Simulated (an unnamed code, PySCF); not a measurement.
Bond stretch in H5NSi, SMILES [SiH3]N. The N2–H7 bond (N2 also carries H, Si; H7 carries nothing else) is pulled apart rigidly from the PBE0/def2-TZVP optimised geometry.

RKS-BP86/6-31G* = restricted BP86/6-31G*, spherical d (PySCF); MRCISD+Q = FIC MRCISD+Q on CASSCF(2,2)/cc-pVTZ, frozen core (unnamed code).

Energies relative to the lowest point of each curve near equilibrium, in kJ/mol:

| R / Å | RKS-BP86/6-31G* |
|---|---|
| 0.80 | 170.1 |
| 0.92 | 26.1 |
| 0.95 | 11.9 |
| 0.98 | 3.5 |
| 1.01 | 0.0 |
| 1.07 | 4.3 |
| 1.37 | 129.4 |
| 1.65 | 270.1 |
| 1.84 | 351.5 |
| 2.03 | 418.7 |
| 2.23 | 474.7 |
| 3.51 | 611.8 |

**Question.** What does MRCISD+Q give at the same points?

**Answer.** 0.80: 152.9; 0.92: 20.1; 0.95: 8.0; 0.98: 1.6; 1.01: 0.0; 1.07: 7.9; 1.37: 148.1; 1.65: 295.7; 1.84: 373.5; 2.03: 428.2; 2.23: 461.8; 3.51: 486.8 (kJ/mol).

The restricted form behind RKS-BP86/6-31G* keeps the bonding electrons paired and can't separate into open-shell fragments.
